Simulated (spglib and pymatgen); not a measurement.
```xyz
6
Lattice="4.6478 -2.6546 0.0000 4.6478 2.6546 0.0000 -3.3203 0.0000 5.1772" Properties=species:S:1:pos:R:3 pbc="T T T"
Mg     3.7217    -0.4471     3.8966
Mg     2.2536     0.4471     1.2806
Mg     0.5935    -0.4471     3.8692
Mg     5.3819     0.4471     1.3080
Cd     3.8178    -2.2042     1.2943
Cd     2.1576     2.2042     3.8829
```

### Question
What is the symmetry of this crystal? Give space group, standard cell and sites.

### Answer
Monoclinic, point group 2/m, Pearson symbol mS12; the primitive cell holds 6 atoms. Sites, in one of the equivalent choices of origin:

Space group C2/c (No. 15); a = 9.2957 Å, b = 5.3093 Å, c = 6.1504 Å, α = γ = 90.00°, β = 122.67°

```
atom  site  symmetry       x       y       z
----  ----  --------  ------  ------  ------
Mg      8f         1  0.3308  0.0842  0.2473
Cd      4e         2  0.0000  0.0848  0.2500
```

Coordinates from mp-1094985 of the Materials Project (computed, not measured). (spglib and pymatgen; tolerance 0.01 Å.)
